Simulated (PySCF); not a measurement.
Gas-phase reaction: H2CSiH2 + SiH = Si2H5 + C

Method: PySCF energies (xtb for GFN2) plus ideal-gas RRHO corrections (1 bar). † marks an energy on the PBE0/def2-TZVP geometry and frequencies; other levels use their own. MP2 and CCSD(T) freeze the core. 6-31G* has spherical d functions here. Open shells (unrestricted): SiH (multiplicity 2, electronic degeneracy 4), Si2H5 (multiplicity 2), C (multiplicity 3, electronic degeneracy 9); the rest are closed-shell singlets. GFN2 has no spin-polarisation term. Spin-orbit splitting is ignored; it lowers the true energy and changes the entropy of SiH, C. B3LYP is the form with VWN-RPA correlation. H2CSiH2, Si2H5: computed as isolated molecules; such fragments, hydroxides, amides, oligomers or adducts are transient or little studied in the gas. MP2 isn't extrapolated to the basis-set limit; its ΔH°(298 K) is 373.7 kJ in def2-SVP and 380.2 kJ in def2-TZVPP. CCSD(T) isn't extrapolated to the basis-set limit; its ΔH°(298 K) is 364.3 kJ in def2-SVP and 363.7 kJ in def2-TZVPP. The harmonic model lacks anharmonicity and excited electronic states, which grow with temperature; levels with a mode under 35 cm⁻¹ are left out. Internal rotation in Si2H5 is treated as a harmonic vibration of one conformer, which makes the entropy rough. Warning, large T1 diagnostic: SiH (CCSD(T)/def2-TZVPP†).

```tsv
level	ΔE electronic, kJ	ΔH°(298 K), kJ	ΔS°(298 K), J/K	ΔG°(600 K), kJ
B3LYP/def2-TZVP†	395	382	7	377
CCSD(T)/def2-TZVPP†	377	364	7	358
GFN2-xTB	572	561	6	556
HF/6-31G*	200	186	6	181
MP2/def2-TZVPP†	393	380	7	375
PBE/def2-SVP	423	411	7	405
PBE/def2-TZVP†	419	406	7	401
PBE0/def2-QZVP†	390	377	7	371
PBE0/def2-TZVP	388	375	7	369
r2SCAN/def2-TZVP†	370	357	7	351
LDA/def2-TZVP†	472	459	7	454
```
ΔH° is lowest at HF/6-31G* and highest at GFN2-xTB. No reference value is set beside these.
